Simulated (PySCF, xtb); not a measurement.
Si(F)2(Br)(Me) (CH3BrF2Si), SMILES C[Si](F)(F)Br.

Harmonic wavenumbers (cm⁻¹) from GFN2-xTB (xtb) at its own minimum, in rising order: 75, 131, 146, 193, 206, 251, 444, 753, 818, 839, 896, 907, 1387, 1457, 1460, 3034, 3036, 3043.

Question: What does PBE0-D3(BJ)/def2-SVP in PySCF 2.14.0 give at its own minimum? (Estimate from the structure and the level; the computed values follow.)

Answer: 136, 164, 185, 237, 251, 323, 452, 727, 784, 803, 915, 978, 1279, 1417, 1421, 3070, 3181, 3186. Paired by order, the mean absolute difference is 56 cm⁻¹ and the zero-point energies are 27.3 and 27.9 kcal/mol.
